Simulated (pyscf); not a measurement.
Structures and frequencies: ωB97X-D3(BJ)/def2-SVP in PySCF.

Question: Estimate the classical barrier height and the reaction energy of H₂N–GaH–NH₂ (SMILES [NH2][GaH][NH2]) + H₂N–GeH₃ (SMILES [NH2][GeH3]) -> H₂N–Ga(NH₂)–NH₂ (SMILES [NH2][Ga]([NH2])[NH2]) + GeH₄ (SMILES [GeH4]) at ωB97M-D3(BJ)/def2-TZVP. The step runs on the singlet surface, breaks Ga–H, Ge–N and forms Ga–N, Ge–H; take the separated reactants as zero.

Answer: ΔE‡ = 46.8 kJ/mol, ΔE = -26.6 kJ/mol. Zero-point energy shifts the barrier by +7.4 kJ/mol. It is a four-centre exchange, with an imaginary mode of 325i cm⁻¹. On the reactant side the descent ends in an adduct with a Ga–N contact, 80.9 kJ/mol under the separated species and 108.4 kJ/mol under the saddle at ωB97X-D3(BJ)/def2-TZVP. What is counted as formed (Ga–N) is already present as a longer contact in the reactant adduct; forming that adduct is a step of its own. At ωB97X-D3(BJ)/def2-TZVP the barrier from the zero used here is 27.5 kJ/mol. This is the saddle that the search found; another between the same sides may lie lower. Elements up to Kr have no core potential and no relativistic terms here.
